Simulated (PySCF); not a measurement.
C₃H₈O, charge -1, doublet, at the geometry of the source list (a state made from the parent by changing its charge; the spin is typed, not shown lowest) (in this run its highest filled SCF level lies above zero, so its values depend strongly on the basis, on diffuse functions most of all). Base run: PySCF with DF-R2SCAN/cc-pVDZ.

The PySCF input:
```python
from pyscf import gto, scf, dft

mol = gto.M(
    atom='''
C    -1.07710000    0.68590000   -0.08530000
C    -0.00730000   -0.39510000   -0.24390000
C     1.37640000    0.13750000    0.10950000
O    -0.25900000   -1.49660000    0.61110000
H    -0.85500000    1.52940000   -0.73240000
H    -1.10320000    1.02880000    0.94600000
H    -2.05950000    0.29720000   -0.34890000
H    -0.00380000   -0.74310000   -1.29220000
H     1.38300000    0.47170000    1.14290000
H     2.11220000   -0.65280000   -0.00230000
H     1.63880000    0.96700000   -0.54030000
H    -1.14540000   -1.83010000    0.43590000
''',
    basis='cc-pvdz',
    charge=-1,
    spin=1,
    verbose=4,
)

mf = dft.UKS(mol)
mf.xc = 'r2scan'
mf = mf.density_fit(auxbasis='def2-universal-jkfit')
mf.kernel()
mf.analyze()
```

Variants of this job, named by their change:

| change | ΔE vs base (kcal/mol) | <S^2> | SCF cycles |
|---|---|---|---|
| base | 0.000 | 0.753 | 13 |
| charge = 0; multiplicity = 1 | -74.5 | 0.000 | 10 |
| charge = 1; multiplicity = 2; reference = restricted open-shell | 153.3 | 0.750 | 16 |
| charge = -1; multiplicity = 6 | 380.1 | 8.760 | 18 |
| charge = 0; multiplicity = 3; reference = restricted open-shell | 88.8 | 2.000 | 15 |
| charge = 0; multiplicity = 3 | 87.2 | 2.005 | 14 |
| reference = restricted open-shell | 0.437 | 0.750 | 13 |
| charge = -2; multiplicity = 1 | 191.4 | 0.000 | 15 |
| charge = 1; multiplicity = 2 | 152.2 | 0.754 | 12 |
| charge = -1; multiplicity = 4 | 163.3 | 3.757 | 16 |

Open shells are given as the SCF converged; they aren't shown to be the lowest states, and a large step between rows can be another state.

All states are at the same geometry, so the differences are vertical. Another spin state of an ion may lie lower. Anions depend strongly on diffuse functions, and one that lies above the neutral species isn't bound at this level. A row whose <S^2> is well above S(S+1) is a mixture of spin states.
